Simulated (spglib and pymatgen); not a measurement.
```cif
data_Ce4Rh4
_chemical_formula_sum 'Ce4 Rh4'
_space_group_name_H-M_alt 'Cmcm'
_space_group_IT_number 63
_space_group_name_Hall '-C 2c 2'
_cell_length_a 3.81770
_cell_length_b 11.51346
_cell_length_c 3.95619
_cell_angle_alpha 90.000
_cell_angle_beta 90.000
_cell_angle_gamma 90.000
loop_
_atom_site_label
_atom_site_type_symbol
_atom_site_symmetry_multiplicity
_atom_site_Wyckoff_symbol
_atom_site_fract_x
_atom_site_fract_y
_atom_site_fract_z
_atom_site_occupancy
Ce1 Ce 4 c 0.00000 0.13764 0.75000 1
Rh1 Rh 4 c 0.00000 0.59587 0.25000 1
```

Q: Which lines does a powder of this crystal give with neutron radiation (λ = 1.5401 Å)?

A: Simulated powder pattern, neutron, λ = 1.5401 Å (kinematic, ideal powder, no thermal factors, coherent scattering alone; the 30 strongest lines at most, above 1 %, up to 2θ = 90°):

```tsv
2θ (°)	d (Å)	I/Imax (%)	hkl
24.54	3.624	5.3	(110)
31.03	2.878	47	(040)
33.06	2.707	7.9	(130)
33.50	2.672	100	(111)
38.64	2.328	23	(041)
40.33	2.234	98	(131)
45.82	1.978	33	(002)
45.98	1.972	9.2	(150)
47.58	1.909	31	(200)
51.74	1.765	13	(151)
56.37	1.630	33	(042)
57.65	1.597	6.0	(132)
57.90	1.591	32	(240)
61.30	1.511	20	(170)
62.90	1.476	21	(241)
66.14	1.411	25	(171)
66.93	1.396	10	(152)
68.20	1.374	36	(202)
69.41	1.352	23	(081)
76.80	1.240	43	(242)
76.84	1.239	26	(113)
79.46	1.205	25	(311)
79.80	1.201	29	(172)
79.93	1.199	7.6	(043)
81.02	1.186	34	(133)
82.86	1.164	5.0	(082)
83.61	1.155	33	(331)
88.31	1.105	5.6	(0 10 1)
88.50	1.104	35	(281)
89.25	1.096	6.4	(153)
```

Coordinates from mp-1018117 of the Materials Project (computed, not measured). (spglib and pymatgen; tolerance 0.01 Å.)
